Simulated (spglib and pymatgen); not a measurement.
Rb2MnTe2: orthorhombic, a = 7.6850 Å, b = 14.7465 Å, c = 7.1210 Å, α = 90.00°, β = 90.00°, γ = 90.00°.

### Question
Compute d for (2 1 -2) and (133) and their interplanar angle.

### Answer
d(2 1 -2) = 2.572 Å, d(133) = 2.059 Å, angle between normals 112.0°; both lie in the zone [9 -8 5].

### Question
Give the spacings of the planes (0 -1 2) and (321) and the angle between them.

### Answer
d(0 -1 2) = 3.461 Å, d(321) = 2.291 Å, angle between normals 76.1°; both lie in the zone [-5 6 3].

### Question
Give the spacings of the planes (-1 1 0) and (-2 -1 3) and the angle between them.

### Answer
d(-1 1 0) = 6.815 Å, d(-2 -1 3) = 2.001 Å, angle between normals 66.5°; both lie in the zone [111].

Structure: Materials Project mp-8720, relaxed with DFT. Analysis: spglib and pymatgen, 0.01 Å.
